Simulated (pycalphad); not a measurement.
## Effect of Fe content in Ti-Fe

Computed with pycalphad from the COST 507 light-alloy database (1999), at 1 atm. The database dates from 1999; later assessments differ in places, in temperatures and in the compounds included. Phase fractions are per mole of atoms.

| alloy | liquidus (K) | first solid | solidus (K) | phases at 800 K |
|---|---|---|---|---|
| Ti-20.08Fe (at.%) | 1521 | bcc | 1384 | hcp 0.60, FETI 0.40 |
| Ti-40.15Fe (at.%) | 1540 | FETI | 1349 | FETI 0.80, hcp 0.20 |
| Ti-60.23Fe (at.%) | 1689 | LAVES_C14 | 1593 | LAVES_C14 0.67, FETI 0.33 |
| Ti-80.3Fe (at.%) | 1630 | LAVES_C14 | 1564 | LAVES_C14 0.61, bcc 0.39 |

Database names, with the compositions (at.%) that they take in these runs: FETI: Ti 50 Fe 50; LAVES_C14: Fe 63-73 Ti 27-37.
